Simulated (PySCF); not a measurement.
Gas-phase reaction: SnF2 + 2 IBr ⇌ SnI2 + Br2 + 2 F

Computed with PySCF and rigid-rotor harmonic-oscillator thermochemistry at 1 bar. † marks an energy on the PBE0/def2-TZVP geometry and frequencies; other levels use their own. MP2 and CCSD(T) freeze the core. Open shells (unrestricted): F (multiplicity 2, electronic degeneracy 6); the rest are closed-shell singlets. Spin-orbit splitting is ignored; it lowers the true energy and changes the entropy of F. B3LYP is the form with VWN-RPA correlation. I, Sn: scalar-relativistic def2 core potential, no spin-orbit coupling. Br: all electrons, no relativistic terms. MP2 isn't extrapolated to the basis-set limit; its ΔH°(298 K) is 567.3 kJ in def2-SVP and 625.9 kJ in def2-TZVPP. CCSD(T) isn't extrapolated to the basis-set limit; its ΔH°(298 K) is 524.0 kJ in def2-SVP and 588.1 kJ in def2-TZVPP. The harmonic model lacks anharmonicity and excited electronic states, which grow with temperature; levels with a mode under 35 cm⁻¹ are left out. Soft modes under 120 cm⁻¹ make the harmonic entropy rough for SnI2.

| level | ΔE electronic, kJ | ΔH°(298 K), kJ | ΔS°(298 K), J/K | ΔG°(800 K), kJ |
|---|---|---|---|---|
| B3LYP/def2-TZVP† | 616 | 614 | 112 | 522 |
| BLYP/def2-TZVP† | 654 | 653 | 112 | 560 |
| CCSD(T)/def2-SVP† | 526 | 524 | 112 | 432 |
| HF/def2-TZVP† | 343 | 341 | 112 | 248 |
| MP2/def2-TZVPP† | 628 | 626 | 112 | 533 |
| PBE/def2-SVP | 620 | 618 | 112 | 526 |
| PBE/def2-TZVP† | 654 | 653 | 112 | 560 |
| PBE0/def2-SVP† | 546 | 544 | 112 | 451 |
| PBE0/def2-TZVP | 591 | 589 | 112 | 496 |
ΔH° is lowest at HF/def2-TZVP† and highest at PBE/def2-TZVP†. No reference value is set beside these.
